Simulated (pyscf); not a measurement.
7 silicon, germanium or tin steps of one kind (substitution at Si, radical): barrier in kcal/mol, from the separated reactants or the lowest minimum found. Single points on ωB97X-D3(BJ)/def2-SVP structures (PySCF, gas phase). Functionals in def2-TZVP; the last column is ωB97M-D3(BJ)/def2-TZVP. Rows were drawn at random from the steps of this kind and element class whose saddle was verified and whose references are stable.

```json
[
 {"step": "`[F][C]([F])([F])[SiH2][O][SiH3]` + `[H]` [doublet] → `[SiH3][O][SiH3]` + `[F][C]([F])[F]` [doublet]", "PBE": "2.0", "PBE0-D3(BJ)": "6.4", "r²SCAN": "1.3", "ωB97M-D3(BJ)": "11.1"},
 {"step": "`[SiH3][Te][SiH3]` + `[H]` [doublet] → `[SiH4]` + `[SiH3][Te]` [doublet]", "PBE": "-3.2", "PBE0-D3(BJ)": "-0.2", "r²SCAN": "-3.9", "ωB97M-D3(BJ)": "3.4"},
 {"step": "`[SiH3][SiH3]` + `[F][C]([F])[F]` [doublet] -> `[F][C]([F])([F])[SiH3]` + `[SiH3]` [doublet]", "PBE": "0.3", "PBE0-D3(BJ)": "3.6", "r²SCAN": "1.9", "ωB97M-D3(BJ)": "6.5"},
 {"step": "`[SiH3][CH2][SiH3]` + `[H]` [doublet] → `[SiH4]` + `[CH2][SiH3]` [doublet]", "PBE": "3.1", "PBE0-D3(BJ)": "7.7", "r²SCAN": "3.2", "ωB97M-D3(BJ)": "12.0"},
 {"step": "`[F][C]([F])([F])[SiH3]` + `[OH]` [doublet] → `[OH][SiH2][C]([F])([F])[F]` + `[H]` [doublet]", "PBE": "-7.8", "PBE0-D3(BJ)": "-4.1", "r²SCAN": "-5.4", "ωB97M-D3(BJ)": "-3.3"},
 {"step": "`[SiH3][I]` + `[H]` [doublet] → `[I]` [doublet] + `[SiH4]`", "PBE": "-2.3", "PBE0-D3(BJ)": "1.4", "r²SCAN": "-2.2", "ωB97M-D3(BJ)": "5.4"},
 {"step": "`[NH]=[N][SiH3]` + `[H]` [doublet] → `[N]=[NH]` [doublet] + `[SiH4]`", "PBE": "-7.2", "PBE0-D3(BJ)": "-1.7", "r²SCAN": "-6.8", "ωB97M-D3(BJ)": "3.3"}
]
```

Differences from the last column (kcal/mol): PBE: mean -7.6, median -7.7, mean size 7.6, lower in 7 of 7; PBE0-D3(BJ): mean -3.6, median -4.0, mean size 3.6, lower in 7 of 7; r²SCAN: mean -7.2, median -7.7, mean size 7.2, lower in 7 of 7. PBE is closest for row 5 (4.5 kcal/mol apart) and farthest for row 7 (10.5 kcal/mol). PBE, r²SCAN and M06-2X carry no added dispersion term. The last column is a level with limits of its own. Each barrier is that of the saddle found. Left out: the spin-orbit lowering of I, OH, which is large for Br, Se, Te and I. Elements past Kr carry the def2 core potentials, without spin-orbit coupling.
